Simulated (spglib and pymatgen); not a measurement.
**YPO4: a form to analyse**

A powder of YPO₄ is tetragonal.

Simulated powder pattern, Cu Kα, λ = 1.54184 Å (kinematic, ideal powder, no thermal factors, no anomalous dispersion; the 18 strongest lines at most, above 1 %, up to 2θ = 90°):

| 2θ (°) | I/Imax (%) |
|---|---|
| 19.58 | 21 |
| 25.86 | 100 |
| 32.64 | 5.9 |
| 35.03 | 56 |
| 36.90 | 14 |
| 39.75 | 7.2 |
| 42.11 | 18 |
| 47.15 | 11 |
| 50.08 | 16 |
| 51.79 | 49 |
| 53.18 | 14 |
| 60.05 | 9.0 |
| 65.28 | 15 |
| 67.93 | 8.6 |
| 70.05 | 5.9 |
| 74.00 | 10 |
| 77.41 | 11 |
| 88.99 | 10 |

### Question
What lattice and cell parameters give these lines?

### Answer
Centring I, a = b = 6.8898 Å, c = 6.0237 Å, α = β = γ = 90.00°. Lines: 19.58° (101), 25.86° (200), 32.64° (211), 35.03° (112), 36.90° (220), 39.75° (202), 42.11° (301), 47.15° (103), 50.08° (321), 51.79° (312), 53.18° (400), 60.05° (420), 65.28° (332), 67.93° (204), 70.05° (431)+(501), 74.00° (224), 77.41° (512), 88.99° (532). The structure behind the pattern has space group I4₁/amd, origin choice 1 (No. 141); the lines alone need not fix it.

The structure is the DFT-relaxed one (GGA, GGA+U or r2SCAN) of Materials Project entry mp-5132. Worked out with spglib and pymatgen to 0.01 Å.
